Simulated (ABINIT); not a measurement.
A self-consistent single point of Li2S (P1, 3 atoms in the cell) with ABINIT.

Level of theory: LDA (PW92), norm-conserving pseudopotentials (PseudoDojo nc-sr-04 LDA standard) (plane waves; ABINIT).

```yaml
crystal:
  lattice:
    - [0.00000, 2.86000, 2.86000]
    - [2.86000, 0.00000, 2.86000]
    - [2.86000, 2.86000, 0.00000]
  atoms:
    - { symbol: Li, position: [0.24969, 0.21607, 0.25865] }
    - { symbol: Li, position: [0.73156, 0.75944, 0.72872] }
    - { symbol: S, position: [0.01875, 0.02449, 0.01263] }
```

Reference input (self-consistent single point, DFT, PBE, plane waves, norm-conserving pseudopotentials (PseudoDojo nc-sr-05 PBE standard)): pseudos = [Li.upf, S.upf]; ecut = 37 Ha; ixc = 11; occopt = 3; tsmear = 0.02 eV; ngkpt = 5 5 5; nshiftk = 1; shiftk = 0 0 0; potentials = PseudoDojo nc-sr-05 PBE standard; nband = 11; kptopt = 1; nstep = 80. This run's input differs from it in these lines:

```diff
@@ -1,2 +1,2 @@
-# Li2S, PseudoDojo nc-sr-05 PBE standard
+# Li2S, PseudoDojo nc-sr-04 LDA standard
 pp_dirpath "./"
@@ -17,3 +17,3 @@
 ecut 37
-ixc 11
+ixc 7
 occopt 3
```

Its files differ too (potentials: PseudoDojo nc-sr-05 PBE standard → PseudoDojo nc-sr-04 LDA standard).

Output, abridged:

```
--- !BeginCycle
solver: {iscf: 7, nstep: 80, nline: 4, wfoptalg: 0, }
tolerances: {tolvrs: 1.00E-12, }
...

     iter   Etot(hartree)      deltaE(h)  residm     vres2
 ETOT  1  -25.408498308127    -2.541E+01 5.645E-02 1.345E+02
 ETOT  2  -25.437133655806    -2.864E-02 1.102E-02 1.445E+01
 ETOT  3  -25.439020283751    -1.887E-03 7.478E-04 1.935E-01
 ETOT  4  -25.439032720360    -1.244E-05 3.859E-04 7.763E-03
 ETOT  5  -25.439033012586    -2.922E-07 2.570E-04 7.230E-04
   [... 2 lines left out ...]
 ETOT  8  -25.439033046299    -3.359E-11 6.668E-05 7.909E-09
 ETOT  9  -25.439033046299    -2.593E-13 4.653E-05 3.489E-10
 ETOT 10  -25.439033046299    -3.553E-15 2.553E-05 6.651E-12
 ETOT 11  -25.439033046299     5.684E-14 1.717E-05 1.160E-13
 At SCF step   11       vres2   =  1.16E-13 < tolvrs=  1.00E-12 =>converged.

 Cartesian components of stress tensor (hartree/bohr^3)
  sigma(1 1)=  5.94084762E-05  sigma(3 2)= -4.15010422E-05
  sigma(2 2)=  4.74904750E-05  sigma(3 1)= -2.97787813E-05
  sigma(3 3)=  6.31026883E-05  sigma(2 1)= -3.99932808E-05

 ----iterations are completed or convergence reached----

 reduced coordinates (array xred) for    3 atoms
       0.249692000000      0.216072000001      0.258652000004
       0.731560000000      0.759437000000      0.728721000011
       0.018748000000      0.024491000000      0.012627000004
 cartesian forces (eV/Angstrom) at end:
    1      0.47835503341682     0.28076220465357     0.54907517238530
    2      0.06661161299755     0.36802733671197     0.06614123127878
   [... lines left out ...]
 Fermi (or HOMO) energy (hartree) =   0.07795   Average Vxc (hartree)=  -0.32245
 Fermi (or HOMO) energy (eV) =   2.12106   Average Vxc (eV)=  -8.77444
   [... lines left out ...]
total_energy        : -2.54390330462993E+01
total_energy_eV     : -6.92231293250076E+02
band_energy         : -7.06932846158380E+00
...

-Cartesian components of stress tensor (GPa)         [Pressure= -1.6672E+00 GPa]
- sigma(1 1)=  1.74785742E+00  sigma(3 2)= -1.22100261E+00
- sigma(2 2)=  1.39721778E+00  sigma(3 1)= -8.76121848E-01
- sigma(3 3)=  1.85654488E+00  sigma(2 1)= -1.17664275E+00

 Calculation completed.
```

The run converged in 11 iterations. Against the reference run the pressure goes from 1.28 to -1.67 GPa, the largest force goes from 1.111 to 1.047 eV/Å and the gap on the mesh goes from 3.576 to 3.356 eV.

The starting cell has typed, rounded lattice constants, without a prior relaxation at this level. Its atoms were displaced at random from the sites of space group no. 225. Forces in this geometry exceed 1 eV/Å.

Cost on one core of a shared machine: roughly 2 min.
